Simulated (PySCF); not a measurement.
Gas-phase reaction: 5 C3H8 = 6 C2H6 + C3H4 (propyne)

Method: PySCF energies plus ideal-gas RRHO corrections (1 bar). Table values come from the NASA 1993 polynomials. † marks an energy on the PBE0/def2-TZVP geometry and frequencies; other levels use their own. CCSD(T) freezes the core. All species are closed-shell singlets. B3LYP is the form with VWN-RPA correlation. CCSD(T) isn't extrapolated to the basis-set limit; its ΔH°(298 K) is 223.3 kJ in def2-SVP and 208.0 kJ in def2-TZVPP. The harmonic model lacks anharmonicity and excited electronic states, which grow with temperature; levels with a mode under 35 cm⁻¹ are left out. Internal rotation in C3H8, C2H6 is treated as a harmonic vibration of one conformer, which makes the entropy rough.

ΔH° and ΔS° at 298 K: table 205 kJ, 272 J/K; B3LYP/def2-TZVP† 166 kJ, 271 J/K; CCSD(T)/def2-SVP† 223 kJ, 271 J/K; HF/def2-TZVP† 161 kJ, 271 J/K; M06-2X/def2-TZVP† 208 kJ, 271 J/K; PBE/def2-SVP 232 kJ, 272 J/K.

Problem. With the heat capacities included, give log10 K at 500, 800, 1200, 1600, 2000 K for each.

Solution. 
```csv
T (K),table,B3LYP/def2-TZVP†,CCSD(T)/def2-SVP†,HF/def2-TZVP†,M06-2X/def2-TZVP†,PBE/def2-SVP
500,-7.2,-3.1,-9.2,-2.7,-7.6,-10.0
800,0.7,3.3,-0.5,3.6,0.5,-1.0
1200,5.0,6.7,4.2,6.9,4.8,3.9
1600,7.0,8.3,6.4,8.4,6.9,6.1
2000,8.2,9.1,7.6,9.2,8.0,7.4
```
Ten kJ in ΔG° is worth 1.04 decades in K at 500 K and 0.26 at 2000 K. Holding ΔH° and ΔS° at their 298 K values would give 8.9 (table), 9.8 (B3LYP/def2-TZVP†), 8.3 (CCSD(T)/def2-SVP†) at 2000 K.
